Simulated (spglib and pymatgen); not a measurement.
CoTe2 structure problem

An unreduced description of a crystal follows.

```
CELL_PARAMETERS angstrom
     -6.00174     1.05001    -6.89477
      1.22473    -6.50228    -0.19527
     -3.88964     3.62859    -0.16971
ATOMIC_POSITIONS crystal
  Co 0.46545 0.22292 0.75681
  Co 0.96545 0.22292 0.75681
  Te 0.59991 0.58846 0.26812
  Te 0.33099 0.85738 0.24550
  Te 0.83099 0.85738 0.80596
  Te 0.09991 0.58846 0.70766
```

### Question
Find the space group, the conventional cell and the occupied Wyckoff positions.

### Answer
Orthorhombic, point group mmm, Pearson symbol oP6; the primitive cell holds 6 atoms. Sites, in one of the equivalent choices of origin:

Space group Pnnm (No. 58); a = 5.322 Å, b = 6.391 Å, c = 3.936 Å, α = β = γ = 90.00°

| atom | site | symmetry | x | y | z |
|---|---|---|---|---|---|
| Co | 2a | ..2/m | 0.0000 | 0.0000 | 0.0000 |
| Te | 4g | ..m | 0.2198 | 0.3655 | 0.0000 |

Coordinates from mp-9945 of the Materials Project (computed, not measured). (spglib and pymatgen; tolerance 0.01 Å.)
